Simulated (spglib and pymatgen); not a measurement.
Simulated powder pattern, Cu Kα, λ = 1.54184 Å (kinematic, ideal powder, no thermal factors, no anomalous dispersion; the 14 strongest lines at most, above 1 %, up to 2θ = 90°):

```json
[
 {"2θ (°)": "19.84", "I/Imax (%)": "64"},
 {"2θ (°)": "32.68", "I/Imax (%)": "100"},
 {"2θ (°)": "38.52", "I/Imax (%)": "97"},
 {"2θ (°)": "40.31", "I/Imax (%)": "3.7"},
 {"2θ (°)": "46.88", "I/Imax (%)": "9.0"},
 {"2θ (°)": "51.38", "I/Imax (%)": "18"},
 {"2θ (°)": "58.32", "I/Imax (%)": "39"},
 {"2θ (°)": "62.23", "I/Imax (%)": "32"},
 {"2θ (°)": "68.47", "I/Imax (%)": "21"},
 {"2θ (°)": "72.09", "I/Imax (%)": "13"},
 {"2θ (°)": "77.95", "I/Imax (%)": "17"},
 {"2θ (°)": "81.41", "I/Imax (%)": "11"},
 {"2θ (°)": "82.56", "I/Imax (%)": "1.3"},
 {"2θ (°)": "87.11", "I/Imax (%)": "2.2"}
]
```

Q: To which candidate does the pattern belong?
(A) TmAl, Pbcm (No. 57), a = 5.7505 Å, b = 11.2361 Å, c = 5.5325 Å, α = β = γ = 90.00°
(B) TmN, Fm-3m (No. 225), a = b = c = 4.7856 Å, α = β = γ = 90.00°
(C) TmAl3, Pm-3m (No. 221), a = b = c = 4.1920 Å, α = β = γ = 90.00°
(D) TmAl2, Fd-3m, origin choice 1 (No. 227), a = b = c = 7.7514 Å, α = β = γ = 90.00°

A: D, TmAl2, Fd-3m, origin choice 1 (No. 227), a = b = c = 7.7514 Å, α = β = γ = 90.00°

Other candidates: TmAl, DFT-relaxed, Materials Project mp-16721; TmAl3, DFT-relaxed, Materials Project mp-768; TmN, DFT-relaxed, Materials Project mp-1975.

Coordinates from mp-858 of the Materials Project (computed, not measured). (spglib and pymatgen; tolerance 0.01 Å.)
